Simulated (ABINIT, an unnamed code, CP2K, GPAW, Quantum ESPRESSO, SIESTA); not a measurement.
## One structure in several programs: CdPbF6 (P1, 8 atoms in the cell)

Self-consistent single point, at a second geometry (lattice scaled by 0.98). First geometry:

```
CdPbF6
1.0
    2.64395     1.52649     5.11194
   -2.64395     1.52649     5.11194
    0.00000    -3.05297     5.11194
Cd Pb F
1 1 6
Cartesian
  0.02005   0.02701   7.69868
  0.00820  -0.00796   0.00646
 -0.98242  -1.49591   8.99314
  0.95831   1.48390   6.31244
  1.77930  -0.08231   9.00366
 -1.79316   0.04730   6.34545
 -0.82913   1.60327   8.96874
  0.83885  -1.57529   6.34675
```

Shared settings, as the unnamed code writes them: kpoints.mp_grid.grid = 3 3 3; scf.occupations.method = fermi_dirac; scf.occupations.width = 0.0007 Ry. Potentials and cutoffs stand in the table.

```json
[
 {"code": "GPAW", "model": "LDA (Perdew-Wang 92), GPAW PAW datasets LDA (gpaw-data 1.0.1)", "ΔF from the first geometry (meV/atom)": "-9.4", "pressure (GPa)": "–", "largest force (eV/Å)": "0.558", "gap on the mesh (eV)": "2.432", "cutoff": "900 eV"},
 {"code": "ABINIT", "model": "LDA (PW92), PAW (JTH v2.0 LDA PAW)", "ΔF from the first geometry (meV/atom)": "-5.3", "pressure (GPa)": "1.76", "largest force (eV/Å)": "0.689", "gap on the mesh (eV)": "2.385", "cutoff": "24 Ha"},
 {"code": "SIESTA", "model": "LDA PW92, numerical atomic orbitals TZP, PseudoDojo LDA standard norm-conserving potentials (rewritten from UPF to PSML)", "ΔF from the first geometry (meV/atom)": "-22.0", "pressure (GPa)": "-0.49", "largest force (eV/Å)": "0.965", "gap on the mesh (eV)": "2.390", "cutoff": "grid 400 Ry"},
 {"code": "CP2K", "model": "LDA (Pade form), GPW, DZVP-MOLOPT-SR-GTH basis, GTH-PADE potentials (GTH_POTENTIALS)", "ΔF from the first geometry (meV/atom)": "-12.2", "pressure (GPa)": "0.74", "largest force (eV/Å)": "0.483", "gap on the mesh (eV)": "2.454", "cutoff": "grid 550 Ry"},
 {"code": "unnamed code", "model": "LDA (PW92), PAW files made with PBE", "ΔF from the first geometry (meV/atom)": "-5.6", "pressure (GPa)": "1.65", "largest force (eV/Å)": "0.673", "gap on the mesh (eV)": "2.444", "cutoff": "30.9 Ry"},
 {"code": "Quantum ESPRESSO", "model": "LDA (PZ), GBRV 1.5 ultrasoft (LDA) pseudopotentials", "ΔF from the first geometry (meV/atom)": "-5.4", "pressure (GPa)": "1.75", "largest force (eV/Å)": "0.599", "gap on the mesh (eV)": "2.371", "cutoff": "40 Ry"}
]
```

Size of the force on each atom (eV/Å): Sizes of forces hide their directions.

| code | Cd1 | Pb2 | F3 | F4 | F5 | F6 | F7 | F8 |
|---|---|---|---|---|---|---|---|---|
| GPAW | 0.435 | 0.270 | 0.558 | 0.427 | 0.229 | 0.262 | 0.226 | 0.163 |
| ABINIT | 0.436 | 0.277 | 0.689 | 0.557 | 0.333 | 0.379 | 0.340 | 0.280 |
| SIESTA | 0.460 | 0.318 | 0.965 | 0.814 | 0.546 | 0.591 | 0.562 | 0.488 |
| CP2K | 0.483 | 0.239 | 0.221 | 0.249 | 0.437 | 0.203 | 0.419 | 0.292 |
| unnamed code | 0.438 | 0.281 | 0.673 | 0.538 | 0.319 | 0.354 | 0.322 | 0.254 |
| Quantum ESPRESSO | 0.454 | 0.273 | 0.599 | 0.464 | 0.269 | 0.284 | 0.265 | 0.183 |

A dash marks a value that a program does not give, or that is left out as unsure.

Gaps are read on the mesh.

On the unnamed code's run: spin-orbit coupling is off.

The spread over the programs that give each value: ΔF from the first geometry within 16.7 meV/atom; pressure within 2.25 GPa; largest force within 0.482 eV/Å; gap on the mesh within 0.083 eV.

SIESTA and CP2K use small atom-centred bases, whose incompleteness enters pressures, forces and empty levels differently from a plane-wave cutoff. The unnamed code's pressure is given at a fixed set of plane waves, as the other plane-wave codes print theirs; with its correction for the finite basis it is 2.22 GPa (the shift of 0.56 GPa shows how far the cutoff is from converged). The pressure of GPAW is left out: its cutoff lies under the one at which its stress was checked. The same LDA comes in different parametrisations, which differ slightly. In the pressure, SIESTA (by 2.24) and CP2K (by 1.02) lie more than 1 GPa from the median of the plane-wave programs. In the force vectors, SIESTA (by 0.331) and CP2K (by 0.589) lie more than 0.08 eV/Å from the median of the plane-wave programs.

The starting cell comes from a database of computed structures (which also holds hypothetical and non-ambient phases and stackings), without a prior relaxation at this level. Its atoms were displaced at random from the sites of space group no. 148. For this run, on top of that: lattice scaled by 0.98.

Keys are those of the unnamed code.
